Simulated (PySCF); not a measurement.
Gas-phase reaction: GaH₃.NH₃ + 2 GaH ⇌ Ga₂H₆ + GaNH₂

Method: PySCF energies plus ideal-gas RRHO corrections (1 bar). † marks an energy on the PBE0/def2-TZVP geometry and frequencies; other levels use their own. MP2 freezes the core. 6-31G* has spherical d functions here. All species are closed-shell singlets. B3LYP is the form with VWN-RPA correlation. Ga: all electrons, no relativistic terms. Adducts (GaH₃.NH₃) have no counterpoise correction, and HF, PBE, BLYP, B3LYP and PBE0 lack dispersion. GaH₃.NH₃, GaH, Ga₂H₆, GaNH₂: computed as isolated molecules; such fragments, hydroxides, amides, oligomers or adducts are transient or little studied in the gas. MP2 isn't extrapolated to the basis-set limit.

```
level               ΔH°(298 K), kJ
------------------  --------------
B3LYP/6-31G*                     …
BLYP/def2-TZVP†                  …
HF/6-31G*                      -95
HF/def2-TZVP†                    …
MP2/def2-SVP†                    …
PBE/def2-SVP                  -166
PBE/def2-TZVP†                -174
PBE0/def2-SVP†                -167
r2SCAN/def2-TZVP†             -201
ωB97M-V/def2-TZVP†            -163
ωB97X-V/def2-TZVP†            -178
```

Question: What belongs in the gaps?

Answer: 
- B3LYP/6-31G*, ΔH°(298 K), kJ: -115
- BLYP/def2-TZVP†, ΔH°(298 K), kJ: -135
- HF/def2-TZVP†, ΔH°(298 K), kJ: -115
- MP2/def2-SVP†, ΔH°(298 K), kJ: -169
